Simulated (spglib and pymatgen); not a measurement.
```yaml
crystal:
  lattice:
    - [-1.95398, 1.95398, 4.97161]
    - [1.95398, -1.95398, 4.97161]
    - [1.95398, 1.95398, -4.97161]
  atoms:
    - { symbol: Tm, position: [0.00000, 0.00000, 0.00000] }
    - { symbol: Si, position: [0.61673, 0.61673, 0.00000] }
    - { symbol: Si, position: [0.38327, 0.38327, 0.00000] }
    - { symbol: Cu, position: [0.25000, 0.75000, 0.50000] }
    - { symbol: Cu, position: [0.75000, 0.25000, 0.50000] }
```

Q: Convert this structure to an XYZ file.

A: 
```xyz
5
Lattice="-1.9540 1.9540 4.9716 1.9540 -1.9540 4.9716 1.9540 1.9540 -4.9716" Properties=species:S:1:pos:R:3 pbc="T T T"
Tm     0.0000     0.0000     0.0000
Si     0.0000     0.0000     6.1323
Si     0.0000     0.0000     3.8109
Cu     1.9540     0.0000     2.4858
Cu     0.0000     1.9540     2.4858
```

Coordinates from mp-4903 of the Materials Project (computed, not measured). (spglib and pymatgen; tolerance 0.01 Å.)
